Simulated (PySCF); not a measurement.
Gas-phase reaction: 2 SiHF₂ + 2 SiF₄ + H₂ = 4 SiHF₃

Energies from PySCF, thermal terms from the rigid-rotor harmonic-oscillator model, ideal gas at 1 bar. † marks an energy on the PBE0/def2-TZVP geometry and frequencies; other levels use their own. CCSD(T) freezes the core. 6-31G* has spherical d functions here. Open shells (unrestricted): SiHF₂ (multiplicity 2); the rest are closed-shell singlets. B3LYP is the form with VWN-RPA correlation. SiHF₂: computed as isolated molecules; such fragments, hydroxides, amides, oligomers or adducts are transient or little studied in the gas. CCSD(T) isn't extrapolated to the basis-set limit.

```tsv
level	ΔH°(298 K), kJ
B3LYP/6-31G*	-388
CCSD(T)/def2-SVP†	___
CCSD(T)/def2-TZVPP†	___
HF/6-31G*	-361
HF/def2-TZVP†	___
PBE/def2-SVP	-373
PBE0/def2-SVP†	-389
PBE0/def2-TZVP	___
r2SCAN/def2-TZVP†	-367
LDA/def2-TZVP†	-408
ωB97M-V/def2-TZVP†	-411
```

Task: Complete the blanks.

Result: 
- CCSD(T)/def2-SVP†, ΔH°(298 K), kJ: -404
- CCSD(T)/def2-TZVPP†, ΔH°(298 K), kJ: -403
- HF/def2-TZVP†, ΔH°(298 K), kJ: -340
- PBE0/def2-TZVP, ΔH°(298 K), kJ: -378
